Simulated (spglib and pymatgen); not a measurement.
```cif
data_Au2In6Sr2
_chemical_formula_sum 'Sr2 In6 Au2'
_space_group_name_H-M_alt 'I4mm'
_space_group_IT_number 107
_space_group_name_Hall 'I 4 -2'
_cell_length_a 4.60021
_cell_length_b 4.60021
_cell_length_c 12.50252
_cell_angle_alpha 90.000
_cell_angle_beta 90.000
_cell_angle_gamma 90.000
loop_
_atom_site_label
_atom_site_type_symbol
_atom_site_symmetry_multiplicity
_atom_site_Wyckoff_symbol
_atom_site_fract_x
_atom_site_fract_y
_atom_site_fract_z
_atom_site_occupancy
Sr1 Sr 2 a 0.00000 0.00000 0.99792 1
In1 In 4 b 0.00000 0.50000 0.23102 1
In2 In 2 a 0.00000 0.00000 0.38299 1
Au1 Au 2 a 0.00000 0.00000 0.59883 1
```

Question: List the strongest reflections for Mo Kα radiation (λ = 0.71073 Å).

Answer: Simulated powder pattern, Mo Kα, λ = 0.71073 Å (kinematic, ideal powder, no thermal factors, no anomalous dispersion; the 30 strongest lines at most, above 1 %, up to 2θ = 45°):

```json
[
 {"2θ (°)": "6.52", "I/Imax (%)": "18", "hkl": "(002)"},
 {"2θ (°)": "9.44", "I/Imax (%)": "45", "hkl": "(101)"},
 {"2θ (°)": "12.54", "I/Imax (%)": "12", "hkl": "(110)"},
 {"2θ (°)": "13.21", "I/Imax (%)": "43", "hkl": "(103)"},
 {"2θ (°)": "14.15", "I/Imax (%)": "100", "hkl": "(112)"},
 {"2θ (°)": "17.78", "I/Imax (%)": "73", "hkl": "(200)"},
 {"2θ (°)": "18.14", "I/Imax (%)": "66", "hkl": "(114)"},
 {"2θ (°)": "18.62", "I/Imax (%)": "50", "hkl": "(105)"},
 {"2θ (°)": "18.95", "I/Imax (%)": "6.0", "hkl": "(202)"},
 {"2θ (°)": "19.64", "I/Imax (%)": "7.3", "hkl": "(006)"},
 {"2θ (°)": "20.16", "I/Imax (%)": "14", "hkl": "(211)"},
 {"2θ (°)": "22.21", "I/Imax (%)": "22", "hkl": "(213)"},
 {"2θ (°)": "25.24", "I/Imax (%)": "27", "hkl": "(220)"},
 {"2θ (°)": "25.85", "I/Imax (%)": "39", "hkl": "(215)"},
 {"2θ (°)": "26.29", "I/Imax (%)": "7.9", "hkl": "(008)"},
 {"2θ (°)": "26.61", "I/Imax (%)": "12", "hkl": "(206)"},
 {"2θ (°)": "29.05", "I/Imax (%)": "27", "hkl": "(312)"},
 {"2θ (°)": "31.26", "I/Imax (%)": "27", "hkl": "(314)"},
 {"2θ (°)": "31.55", "I/Imax (%)": "11", "hkl": "(305)"},
 {"2θ (°)": "31.91", "I/Imax (%)": "17", "hkl": "(208)"},
 {"2θ (°)": "32.18", "I/Imax (%)": "6.6", "hkl": "(226)"},
 {"2θ (°)": "33.87", "I/Imax (%)": "6.3", "hkl": "(323)"},
 {"2θ (°)": "35.46", "I/Imax (%)": "14", "hkl": "(1 1 10)"},
 {"2θ (°)": "36.00", "I/Imax (%)": "9.0", "hkl": "(400)"},
 {"2θ (°)": "36.44", "I/Imax (%)": "14", "hkl": "(325)"},
 {"2θ (°)": "36.76", "I/Imax (%)": "11", "hkl": "(228)"},
 {"2θ (°)": "40.42", "I/Imax (%)": "12", "hkl": "(420)"},
 {"2θ (°)": "40.60", "I/Imax (%)": "5.7", "hkl": "(334)"},
 {"2θ (°)": "40.83", "I/Imax (%)": "9.3", "hkl": "(415)"},
 {"2θ (°)": "44.02", "I/Imax (%)": "14", "hkl": "(3 1 10)"}
]
```

The structure is the DFT-relaxed one (GGA, GGA+U or r2SCAN) of Materials Project entry mp-1218236. Analysis: spglib and pymatgen, 0.01 Å.
